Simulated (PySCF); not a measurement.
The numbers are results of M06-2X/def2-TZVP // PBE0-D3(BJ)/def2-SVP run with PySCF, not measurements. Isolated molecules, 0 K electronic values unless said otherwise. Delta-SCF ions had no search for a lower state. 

Reference species: [Ga(CH3)3(NH3)] (neutral, multiplicity 1).

vertical ionisation energy (Delta-SCF): 8.87 eV
HOMO–LUMO gap: 8.41 eV
dipole moment: 4.54 D

Changed species: [Ga(CH3)3(CO)] (adduct with CO; the reference has adduct with NH3).

Task: What does the change do to the vertical ionisation energy (Delta-SCF), HOMO–LUMO gap and dipole moment?

Result: the vertical ionisation energy (Delta-SCF) increases by 0.50 eV, to 9.37 eV; the HOMO–LUMO gap drops by 0.66 eV, to 7.75 eV; the dipole moment decreases by 2.98 D, to 1.56 D.
